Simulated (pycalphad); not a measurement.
All values are pycalphad results on the COST 507 light-alloy database (1999) (1 atm), not direct measurements. The data set is of 1999 and partly superseded. Kinetics are ignored, which matters at the lower temperatures.

Molar enthalpy of Cr-2.44Al (at.%) in equilibrium (SER reference):

```json
[
 {"T (K)": "2350", "H (kJ/mol)": "99.93", "phases": "liquid"},
 {"T (K)": "2275", "H (kJ/mol)": "96.22", "phases": "liquid"},
 {"T (K)": "2200", "H (kJ/mol)": "92.50", "phases": "liquid"},
 {"T (K)": "2125", "H (kJ/mol)": "66.89", "phases": "bcc"},
 {"T (K)": "2050", "H (kJ/mol)": "62.62", "phases": "bcc"},
 {"T (K)": "1900", "H (kJ/mol)": "54.61", "phases": "bcc"},
 {"T (K)": "1750", "H (kJ/mol)": "47.26", "phases": "bcc"},
 {"T (K)": "1600", "H (kJ/mol)": "40.51", "phases": "bcc"},
 {"T (K)": "1450", "H (kJ/mol)": "34.30", "phases": "bcc"},
 {"T (K)": "1300", "H (kJ/mol)": "28.57", "phases": "bcc"},
 {"T (K)": "1150", "H (kJ/mol)": "23.28", "phases": "bcc"},
 {"T (K)": "1000", "H (kJ/mol)": "18.35", "phases": "bcc"},
 {"T (K)": "850", "H (kJ/mol)": "13.74", "phases": "bcc"},
 {"T (K)": "700", "H (kJ/mol)": "9.41", "phases": "bcc"},
 {"T (K)": "550", "H (kJ/mol)": "5.31", "phases": "bcc"}
]
```

Cooling from 2200 K to 2125 K, across the freezing range, releases 25.6 kJ/mol, or 498 J/g. The slope is 50 J/(mol K) in the liquid and 57 J/(mol K) just below the solidus, where it includes any heat of precipitation. Liquidus 2181 K, solidus 2181 K. Changes were sought between steps of 75 K, so a narrower field can be missed.
